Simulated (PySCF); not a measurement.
Gas-phase reaction: 2 WOF4 + 2 WF5OH + 3 F2 → 2 HO2 + 4 WF6

Method: PySCF energies plus ideal-gas RRHO corrections (1 bar). † marks an energy on the PBE0/def2-TZVP geometry and frequencies. MP2 freezes the core. Open shells (unrestricted): HO2 (multiplicity 2); the rest are closed-shell singlets. W: scalar-relativistic def2 core potential, no spin-orbit coupling. WF5OH: computed as isolated molecules; such fragments, hydroxides, amides, oligomers or adducts are transient or little studied in the gas. MP2 isn't extrapolated to the basis-set limit.

MP2/def2-TZVPP† gives ΔH°(298 K) = -652 kJ.

What do MP2/def2-SVP†, r2SCAN/def2-TZVP†, BLYP/def2-TZVP† give?

MP2/def2-SVP†: -655 kJ; r2SCAN/def2-TZVP†: -850 kJ; BLYP/def2-TZVP†: -771 kJ. For scale, ΔH°(298 K) is -652 kJ at this level, -804 kJ at ωB97M-V/def2-TZVP†, and runs from -1179 to -652 kJ over the 17 levels computed.
